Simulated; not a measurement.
Potential energy curve for AlBe (anion, charge -1), lowest triplet found (which spin is the ground state isn't settled by this scan).

Levels of theory: ROHF/aug-cc-pVDZ; ROMP2 = MP2 on ROHF/aug-cc-pVDZ, frozen core; ROCCSD = CCSD on ROHF/aug-cc-pVDZ, frozen core; ROCCSD(T) = CCSD(T) on ROHF/aug-cc-pVDZ, frozen core; UHF/aug-cc-pVDZ; UMP2 = MP2 on UHF/aug-cc-pVDZ, frozen core; UCCSD = unnamed code with CCSD on UHF/aug-cc-pVDZ, frozen core; UCCSD(T) = CCSD(T) on UHF/aug-cc-pVDZ, frozen core run with an electronic-structure code; CASSCF(6,8)/aug-cc-pVDZ; MRCISD+Q = FIC MRCISD+Q on CASSCF(6,8)/aug-cc-pVDZ, frozen core; NEVPT2 = unnamed code with SC NEVPT2 on CASSCF(6,8)/aug-cc-pVDZ, frozen core; NEVPT4(SD) = unnamed code with FIC NEVPT4(SD) on CASSCF(6,8)/aug-cc-pVDZ, frozen core; ROCCSDT = CCSDT on ROHF/aug-cc-pVDZ, frozen core; UCCSDT = CCSDT on UHF/aug-cc-pVDZ, frozen core; UCCSDT(Q) = CCSDT(Q) on UHF/aug-cc-pVDZ, frozen core; UKS-PBE = unrestricted PBE/aug-cc-pVDZ; UKS-CAM-B3LYP = unrestricted CAM-B3LYP/aug-cc-pVDZ; FCI = full CI/aug-cc-pVDZ, frozen core run with an electronic-structure code.

All curves are set to zero at 2.32 Å and compared with full CI in the same basis at 2.32, 2.43, 2.57, 2.71, 2.94 Å.

Question: Order the methods by the spread of their error (largest minus smallest) over these points.

Answer: MRCISD+Q has the smallest spread and ROCCSD the largest. In order (kJ/mol): MRCISD+Q 1.28, NEVPT4(SD) 3.44, CASSCF(6,8) 5.13, UKS-PBE 7.32, NEVPT2 7.65, UCCSD(T) 9.27, UHF 10.51, UCCSDT 14.18, UKS-CAM-B3LYP 16.60, UCCSDT(Q) 19.46, UCCSD 21.57, ROHF 23.96, UMP2 24.47, ROMP2 28.74, ROCCSDT 28.75, ROCCSD(T) 29.09, ROCCSD 31.37.

Errors against full CI at some of the points (kJ/mol):

| method | 2.94 Å |
|---|---|
| MRCISD+Q | 0.6 |
| NEVPT4(SD) | 2.6 |
| CASSCF(6,8) | 4.2 |
| UKS-PBE | 7.3 |
| NEVPT2 | 6.5 |
| UCCSD(T) | -9.3 |
| UHF | -9.5 |
| UCCSDT | -1.5 |
| UKS-CAM-B3LYP | -16.6 |
| UCCSDT(Q) | 4.6 |
| UCCSD | -21.6 |
| ROHF | -24.0 |
| UMP2 | -24.5 |
| ROMP2 | -28.7 |
| ROCCSDT | -28.8 |
| ROCCSD(T) | -29.1 |
| ROCCSD | -31.4 |

The scan ran from 1.57 to 7.43 Å; beyond the distances shown full CI changes its symmetry label. Where the anion isn't bound against loss of the electron, the finite basis alone holds it. The T1 diagnostic of CCSD on the restricted reference of ROMP2, ROCCSD, ROCCSD(T), ROCCSDT exceeds 0.045 at 1.57 to 1.88, 2.15 to 2.57 Å. At the minimum ROCCSD, ROCCSD(T), ROCCSDT lies far from FCI: another state is possible. The unrestricted determinant behind UHF, UMP2, UCCSD, UCCSD(T), UCCSDT, UCCSDT(Q) is spin-contaminated at 1.57 to 2.94 Å (<S²> up to 2.8, against 2.00 for a pure triplet). The unrestricted determinant behind UKS-CAM-B3LYP is spin-contaminated at 1.57 to 2.32 Å (<S²> up to 2.3, against 2.00 for a pure triplet).
